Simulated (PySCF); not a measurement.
Gas-phase reaction: Sn(OH)2 + 2 HO2 ⇌ SnO2 + 2 H2O2

Computed with PySCF and rigid-rotor harmonic-oscillator thermochemistry at 1 bar. S°(298 K) at PBE0/def2-TZVP differs from the NASA 1993 table for H2O2 (-8 J/mol/K); whether the harmonic model or the table's entry is off was not settled. † marks an energy on the PBE0/def2-TZVP geometry and frequencies; other levels use their own. CCSD(T) freezes the core. Open shells (unrestricted): HO2 (multiplicity 2); the rest are closed-shell singlets. Sn: scalar-relativistic def2 core potential, no spin-orbit coupling. No R ln 2 is added for the mirror-image form of H2O2. Sn(OH)2, SnO2: computed as isolated molecules; such fragments, hydroxides, amides, oligomers or adducts are transient or little studied in the gas. CCSD(T) isn't extrapolated to the basis-set limit; its ΔH°(298 K) is 169.7 kJ in def2-SVP and 125.2 kJ in def2-TZVPP. The harmonic model lacks anharmonicity and excited electronic states, which grow with temperature; levels with a mode under 35 cm⁻¹ are left out. Internal rotation in Sn(OH)2, H2O2 is treated as a harmonic vibration of one conformer, which makes the entropy rough. Warning, large T1 diagnostic: SnO2 (CCSD(T)/def2-SVP†).

ΔH° and ΔS° at 298 K: CCSD(T)/def2-SVP† 170 kJ, -43 J/K; HF/def2-TZVP† 380 kJ, -43 J/K; PBE/def2-SVP 171 kJ, -38 J/K; PBE0/def2-SVP† 226 kJ, -43 J/K; LDA/def2-TZVP† 113 kJ, -43 J/K.

Task: With the heat capacities included, give log10 K (1 bar) at 800, 1000, 1200, 1600, 2000 K from CCSD(T)/def2-SVP†, HF/def2-TZVP†, PBE/def2-SVP, PBE0/def2-SVP†, LDA/def2-TZVP†.

Result: 
```json
[
 {"T (K)": "800", "CCSD(T)/def2-SVP†": "-13.4", "HF/def2-TZVP†": "-27.2", "PBE/def2-SVP": "-13.2", "PBE0/def2-SVP†": "-17.1", "LDA/def2-TZVP†": "-9.7"},
 {"T (K)": "1000", "CCSD(T)/def2-SVP†": "-11.2", "HF/def2-TZVP†": "-22.2", "PBE/def2-SVP": "-11.0", "PBE0/def2-SVP†": "-14.1", "LDA/def2-TZVP†": "-8.2"},
 {"T (K)": "1200", "CCSD(T)/def2-SVP†": "-9.7", "HF/def2-TZVP†": "-18.9", "PBE/def2-SVP": "-9.5", "PBE0/def2-SVP†": "-12.2", "LDA/def2-TZVP†": "-7.3"},
 {"T (K)": "1600", "CCSD(T)/def2-SVP†": "-7.9", "HF/def2-TZVP†": "-14.8", "PBE/def2-SVP": "-7.7", "PBE0/def2-SVP†": "-9.7", "LDA/def2-TZVP†": "-6.1"},
 {"T (K)": "2000", "CCSD(T)/def2-SVP†": "-6.8", "HF/def2-TZVP†": "-12.3", "PBE/def2-SVP": "-6.5", "PBE0/def2-SVP†": "-8.3", "LDA/def2-TZVP†": "-5.3"}
]
```
